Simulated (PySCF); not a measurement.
C2H6O2Si2, SMILES O1C=CO[SiH2][SiH2]1. Geometry: B3LYP-D3(BJ)/def2-SVP. This is a generated structure with no PubChem entry under its InChIKey; it may be hypothetical.

Computed equilibrium geometry at B3LYP-D3(BJ)/def2-SVP (PySCF confirms it by a frequency run) as a Z-matrix, and its point group:
point group C2.
```
O
C 1 1.3663
C 2 1.3441 1 127.66
O 3 1.3663 2 127.66 1 -0.01
H 2 1.0927 3 119.12 4 179.19
H 3 1.0927 2 119.12 5 -1.61
Si 4 1.6932 3 126.95 6 163.92
Si 1 1.6932 2 126.95 5 163.92
H 7 1.4863 4 106.79 3 156.57
H 8 1.4863 1 106.79 2 156.57
H 7 1.4934 9 109.10 4 -119.54
H 8 1.4934 10 109.10 1 -119.54
```
Charge 0, spin multiplicity 1.
